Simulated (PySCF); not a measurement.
Gas-phase reaction: 3 CH₃NH₂ + HCN ⇌ 4 NH₃ + 4 CH

Energies from PySCF, thermal terms from the rigid-rotor harmonic-oscillator model, ideal gas at 1 bar. † marks an energy on the PBE0/def2-TZVP geometry and frequencies; other levels use their own. Open shells (unrestricted): CH (multiplicity 2); the rest are closed-shell singlets. Spin-orbit splitting is ignored; it lowers the true energy and changes the entropy of CH. Warning, spin contamination: CH (M06-2X/def2-TZVP†, PBE/def2-SVP, PBE/def2-TZVP†, ωB97M-V/def2-TZVP†).

PBE/def2-SVP gives ΔH°(298 K) = 2339 kJ.

Task: What do M06-2X/def2-TZVP†, PBE/def2-TZVP†, ωB97M-V/def2-TZVP† give?

Result: M06-2X/def2-TZVP†: 2180 kJ; PBE/def2-TZVP†: 2243 kJ; ωB97M-V/def2-TZVP†: 2155 kJ. For scale, ΔH°(298 K) is 2339 kJ at this level, 2155 kJ at ωB97M-V/def2-TZVP†, and runs from 2097 to 2637 kJ over the 14 levels computed († marks an energy on the PBE0/def2-TZVP geometry).
